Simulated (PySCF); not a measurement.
Gas-phase reaction: GaH₃.NH₃ ⇌ GaH + H₂ + NH₃

Computed with PySCF (xtb for GFN2) and rigid-rotor harmonic-oscillator thermochemistry at 1 bar. † marks an energy on the PBE0/def2-TZVP geometry and frequencies; other levels use their own. MP2 and CCSD(T) freeze the core. All species are closed-shell singlets. B3LYP is the form with VWN-RPA correlation. Ga: all electrons, no relativistic terms. Adducts (GaH₃.NH₃) have no counterpoise correction, and HF, PBE, BLYP, B3LYP and PBE0 lack dispersion. GaH₃.NH₃, GaH: computed as isolated molecules; such fragments, hydroxides, amides, oligomers or adducts are transient or little studied in the gas. MP2 isn't extrapolated to the basis-set limit; its ΔH°(298 K) is 206.8 kJ in def2-SVP and 188.6 kJ in def2-TZVPP. CCSD(T) isn't extrapolated to the basis-set limit; its ΔH°(298 K) is 189.5 kJ in def2-SVP and 177.4 kJ in def2-TZVPP. The harmonic model lacks anharmonicity and excited electronic states, which grow with temperature; levels with a mode under 35 cm⁻¹ are left out. Soft modes under 120 cm⁻¹ make the harmonic entropy rough for GaH₃.NH₃.

```tsv
level	ΔE electronic, kJ	ΔH°(298 K), kJ	ΔS°(298 K), J/K	ΔG°(1000 K), kJ
B3LYP/def2-TZVP†	153	137	239	-102
BLYP/def2-TZVP†	130	114	239	-125
CCSD(T)/def2-SVP†	206	189	239	-50
GFN2-xTB	167	152	239	-85
M06-2X/def2-TZVP†	178	162	239	-77
MP2/def2-TZVPP†	205	189	239	-50
PBE/def2-TZVP†	173	156	239	-83
PBE0/def2-TZVP	189	173	239	-66
LDA/def2-TZVP†	244	228	239	-11
```
ΔH° is lowest at BLYP/def2-TZVP† and highest at LDA/def2-TZVP†. No reference value is set beside these.
